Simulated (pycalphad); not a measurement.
# Effect of Fe content in Al-Fe

Source of the numbers: pycalphad with the COST 507 light-alloy database (1999); pressure 1 atm. The database dates from 1999; later assessments differ in places, in temperatures and in the compounds included. Phase fractions are per mole of atoms.

```tsv
alloy	liquidus (K)	first solid	solidus (K)	phases at 890 K
Al-25.2Fe (wt.%)	1360	AL13FE4	927	AL13FE4 0.59, fcc 0.41
Al-35.49Fe (wt.%)	1417	AL13FE4	927	AL13FE4 0.89, fcc 0.11
Al-44.6Fe (wt.%)	1434	AL5FE2	1424	AL5FE2 0.85, AL13FE4 0.15
Al-59.98Fe (wt.%)	1512	ordered bcc (B2)	1492	ordered bcc (B2) 0.51, AL2FE 0.49
```

Database names, with the compositions (at.%) that they take in these runs: AL13FE4: Al 75 Fe 24; AL5FE2: Al 71 Fe 29; AL2FE: Al 67 Fe 33.
